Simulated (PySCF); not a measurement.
Gas-phase reaction: 3 SiCl₂ + 3 O ⇌ Si₃O₃ + 6 Cl

Computed with PySCF and rigid-rotor harmonic-oscillator thermochemistry at 1 bar. † marks an energy on the PBE0/def2-TZVP geometry and frequencies; other levels use their own. MP2 and CCSD(T) freeze the core. 6-31G* has spherical d functions here. Open shells (unrestricted): O (multiplicity 3), Cl (multiplicity 2); the rest are closed-shell singlets. Spin-orbit splitting is ignored; it lowers the true energy and changes the entropy of O, Cl. Si₃O₃: computed as isolated molecules; such fragments, hydroxides, amides, oligomers or adducts are transient or little studied in the gas. MP2 isn't extrapolated to the basis-set limit. CCSD(T) isn't extrapolated to the basis-set limit.

```csv
level,"ΔH°(298 K), kJ"
CCSD(T)/def2-TZVPP†,-277
HF/6-31G*,-90
MP2/def2-SVP†,[?]
MP2/def2-TZVPP†,-294
PBE/def2-TZVP†,-230
PBE0/def2-SVP†,[?]
LDA/def2-TZVP†,[?]
```

Task: Complete the blanks.

Result: 
- MP2/def2-SVP†, ΔH°(298 K), kJ: -305
- PBE0/def2-SVP†, ΔH°(298 K), kJ: -176
- LDA/def2-TZVP†, ΔH°(298 K), kJ: -314
